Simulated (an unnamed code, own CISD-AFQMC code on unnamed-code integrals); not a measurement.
HSi, SMILES `[SiH+]` (excited triplet) (charge 1, multiplicity 3). This triplet is an excited state, 2.27 eV above the relaxed singlet at the level composite: frozen-core CCSD(T) with HF/cc-pV5Z and the correlation energy extrapolated as X^-3 from cc-pVQZ and cc-pV5Z, plus full CI minus CCSD(T) in cc-pVDZ // B3LYP-D3(BJ)/def2-TZVP (unnamed code).

Cartesian coordinates (Å):
SMILES: [SiH+]
```xyz
2

Si     0.7790     0.0000     0.0000
H     -0.7790     0.0000     0.0000
```
Charge +1, spin multiplicity 3.

Frozen-core correlation energies in cc-pVDZ at a geometry from B3LYP-D3(BJ)/def2-TZVP, on an HF energy of -289.09737 Ha (<S^2> = 2.02). Wave-function levels are from the unnamed code, the walk from an own CISD-AFQMC code on the unnamed code integrals (time step 0.005/Ha, trial state from CCSD amplitudes, largest double 0.09).

| level | correlation energy (mHa) |
|---|---|
| MP2 | -40.2 |
| CCSD | -58.1 |
| CCSD(T) | -59.2 |
| CCSDT(Q) | -59.8 |

What correlation energy does phaseless AFQMC give, and where does it lie among these levels?

-59.6 ± 0.1 mHa (one standard error). AFQMC minus each level: MP2 -19.4 mHa, CCSD -1.5 mHa, CCSD(T) -0.4 mHa, CCSDT(Q) +0.2 mHa.
